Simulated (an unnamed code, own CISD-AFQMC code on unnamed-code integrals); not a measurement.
HOS, SMILES `O[S+]` (lower triplet) (charge 1, multiplicity 3). This triplet lies 0.54 eV below the relaxed singlet at the level composite: frozen-core CCSD(T) with HF/cc-pV5Z and the correlation energy extrapolated as X^-3 from cc-pVQZ and cc-pV5Z, plus CCSDT(Q) minus CCSD(T) in cc-pVDZ // B3LYP-D3(BJ)/def2-TZVP (unnamed code).

Cartesian coordinates (Å):
SMILES: O[S+]
```xyz
3

O     -0.2396     0.3632     0.0000
S      1.2304    -0.0871     0.0000
H     -0.9908    -0.2760     0.0000
```
Charge +1, spin multiplicity 3.

Frozen-core correlation energies in cc-pVTZ at a geometry from B3LYP-D3(BJ)/def2-TZVP, on an HF energy of -472.66834 Ha (<S^2> = 2.03). Wave-function levels are from the unnamed code, the walk from an own CISD-AFQMC code on the unnamed code integrals (time step 0.005/Ha, trial state from CCSD amplitudes, largest double 0.03).

```json
[
 {"level": "MP2", "correlation energy (mHa)": "-359.2"},
 {"level": "CCSD", "correlation energy (mHa)": "-378.7"},
 {"level": "CCSD(T)", "correlation energy (mHa)": "-394.5"}
]
```

**Question.** What correlation energy does phaseless AFQMC give, and where does it lie among these levels?

**Answer.** -395.9 ± 0.4 mHa (one standard error). AFQMC minus each level: MP2 -36.7 mHa, CCSD -17.2 mHa, CCSD(T) -1.4 mHa.
